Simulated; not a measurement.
Troubleshooting the program: a failed run on BeRe (Pm-3m, 2 atoms in the cell). The aim is a self-consistent single point with DFT, PBE, plane waves, default PAW files.

Cell that was meant: a = 2.8609 Å, b = 2.8609 Å, c = 2.8609 Å, α = 90.00°, β = 90.00°, γ = 90.00°.

Part of the input:

```yaml
  occupations:
    method: fermi_dirac
    width: 0.0073 Ry
  max_iter: 3
output:
  forces: true
  eigenvalues: true
```

Log, with long lists cut:

```
SCF iter   1: F=—  HF=-10960.565683 eV  |F-HF|=—  |Δ(HF+E_count)|=         —  Δρ=2.60e-3  dr2=1.57e-3  ethr=1.77e-3  ⟨swp⟩=3.1  Hψ=4892  notcnv=0
all-band conjugate gradients solve this SCF's bands
preconditioner: auto → none
SCF iter   2: F=—  HF=-10960.565543 eV  |F-HF|=—  |Δ(HF+E_count)|=   1.40e-4  Δρ=1.36e-3  dr2=3.27e-4  ethr=9.23e-6  ⟨swp⟩=2.0  Hψ=2190  notcnv=0
SCF iter   3: F=—  HF=-10960.565604 eV  |F-HF|=—  |Δ(HF+E_count)|=   6.16e-5  Δρ=2.35e-4  dr2=1.47e-5  ethr=1.92e-6  ⟨swp⟩=2.0  Hψ=2356  notcnv=0
Error: did not converge after 3 iterations: dr2 = 1.47e-5 (threshold 1.00e-7), under the density mixer `msr1`, which `scf.mixing.algorithm: auto` chose by the deck's other keys (type `scf.mixing.algorithm: msr1` to keep it); raise `scf.max_iter`, which need not help a stalled SCF, or adjust the mixing (`scf.mixing`) or, under a smearing, its width (`scf.occupations.width`, in either direction: another width is another result); this SCF holds its density and magnetisation to the symmetry operations that it keeps, and cannot end on a state that breaks one of them: if the state sought breaks one, re-run with `crystal.symmetry.detect: false`, without `crystal.symmetry.time_reversal: [...]
```

Find the mistake and give the fix.

The fault is an iteration limit that is too low. The loop is cut before its threshold is met, so whatever is printed at the end is not self-consistent. To fix it, raise the limit, or leave it to the default. The run ended unconverged after 3 iterations.

An input that runs soundly differs in these lines (not the only fix; some lines may just follow from the change or write a value another way):
```diff
-  max_iter: 3
```

With that input, the run converged in 6 iterations: free energy E − TS (on the zero of these files) -10960.5656 eV; Fermi level (on the code's own zero) 17.45 eV; pressure -7.18 GPa (DFT, PBE, plane waves, default PAW files).

On the sound input: the starting cell was generated: these elements placed on a structure prototype, without a prior relaxation; it need not be a known phase or ordering of this composition. Its lattice was rescaled by a random factor within 2.5 % of one. Spin polarisation is off. With a pressure of about -7 GPa the cell is away from its equilibrium volume at this level. The program's pressure includes its estimate of the finite-basis (Pulay) stress.

Keys are those of the program.
